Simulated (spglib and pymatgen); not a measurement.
Space group I4₁/amd, origin choice 1 (No. 141); a = 4.046 Å, b = 4.046 Å, c = 8.415 Å, α = 90.00°, β = 90.00°, γ = 90.00°

```json
[
 {"atom": "Li", "site": "4b", "symmetry": "-4m2", "x": "0.0000", "y": "0.0000", "z": "0.5000"},
 {"atom": "Ti", "site": "4a", "symmetry": "-4m2", "x": "0.0000", "y": "0.0000", "z": "0.0000"},
 {"atom": "O", "site": "8e", "symmetry": "2mm.", "x": "0.0000", "y": "0.0000", "z": "0.2498"}
]
```

Q: Generate every atomic position in the conventional cell.

A: 16 atoms, in fractional coordinates:

```csv
atom,x,y,z
Li,0.0000,0.0000,0.5000
Li,0.0000,0.5000,0.7500
Li,0.5000,0.0000,0.2500
Li,0.5000,0.5000,0.0000
Ti,0.0000,0.0000,0.0000
Ti,0.0000,0.5000,0.2500
Ti,0.5000,0.0000,0.7500
Ti,0.5000,0.5000,0.5000
O,0.0000,0.0000,0.2498
O,0.0000,0.0000,0.7502
O,0.0000,0.5000,0.0002
O,0.0000,0.5000,0.4998
O,0.5000,0.0000,0.5002
O,0.5000,0.0000,0.9998
O,0.5000,0.5000,0.2502
O,0.5000,0.5000,0.7498
```

Structure: Materials Project mp-38280, relaxed with DFT. Analysis: spglib and pymatgen, 0.01 Å.
